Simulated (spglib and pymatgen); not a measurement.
Simulated powder pattern, Cu Kα, λ = 1.54184 Å (kinematic, ideal powder, no thermal factors, no anomalous dispersion; the 14 strongest lines at most, above 1 %, up to 2θ = 90°):

```tsv
2θ (°)	I/Imax (%)
33.41	100
35.80	46
36.12	84
40.79	40
43.38	18
48.46	21
49.52	15
55.61	17
61.70	19
65.15	19
66.24	31
71.81	10
76.05	11
80.74	7.8
```

Pick the candidate that matches the pattern.
(A) ErCu4Pd, F-43m (No. 216), a = b = c = 6.9631 Å, α = β = γ = 90.00°
(B) ErMgPd, P-62m (No. 189), a = b = 7.3334 Å, c = 4.0621 Å, α = β = 90.00°, γ = 120.00°
(C) ErInPd, P-62m (No. 189), a = b = 7.6628 Å, c = 3.7566 Å, α = β = 90.00°, γ = 120.00°
(D) Er2InPd2, P4/mbm (No. 127), a = b = 7.6930 Å, c = 3.5989 Å, α = β = γ = 90.00°

C, ErInPd, P-62m (No. 189), a = b = 7.6628 Å, c = 3.7566 Å, α = β = 90.00°, γ = 120.00°

Other candidates: ErCu4Pd, DFT-relaxed, Materials Project mp-1077518; Er2InPd2, DFT-relaxed, Materials Project mp-12689; ErMgPd, DFT-relaxed, Materials Project mp-1079435.

Structure: Materials Project mp-4508, relaxed with DFT. Analysis: spglib and pymatgen, 0.01 Å.
